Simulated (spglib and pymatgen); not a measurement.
# Y2Si5Ir3 structure problem

```
CELL_PARAMETERS angstrom
     -4.99341     5.73138     2.92448
      4.99341    -5.73138     2.92448
      4.99341     5.73138    -2.92448
ATOMIC_POSITIONS crystal
  Y  0.63074 0.22996 0.86070
  Y  0.36926 0.77004 0.13930
  Y  0.86926 0.72996 0.59922
  Y  0.13074 0.27004 0.40078
  Si 0.75000 0.25000 0.50000
  Si 0.25000 0.75000 0.50000
  Si 0.97608 0.75000 0.22608
  Si 0.02392 0.25000 0.77392
  Si 0.52392 0.75000 0.77392
  Si 0.47608 0.25000 0.22608
  Si 0.89362 0.15527 0.04889
  Si 0.10638 0.84473 0.95111
  Si 0.60638 0.65527 0.26165
  Si 0.39362 0.34473 0.73835
  Ir 0.75000 0.75000 0.00000
  Ir 0.25000 0.25000 0.00000
  Ir 0.86051 0.38642 0.24693
  Ir 0.13949 0.61358 0.75307
  Ir 0.63949 0.88642 0.52591
  Ir 0.36051 0.11358 0.47409
```

**Question.** Give the reciprocal lattice vectors (with 2π) and the volume of the Brillouin zone.

**Answer.** rows in 1/Å:
```
0.0000  0.5481  1.0742
0.6291  0.0000  1.0742
0.6291  0.5481  0.0000
```

Zone volume 0.7409 Å⁻³.

**Question.** How many irreducible k-points remain of a Γ-centred 8×8×8 mesh, with time reversal?

**Answer.** 95 of 512.

Structure: Materials Project mp-1189012, relaxed with DFT. Analysis: spglib and pymatgen, 0.01 Å.
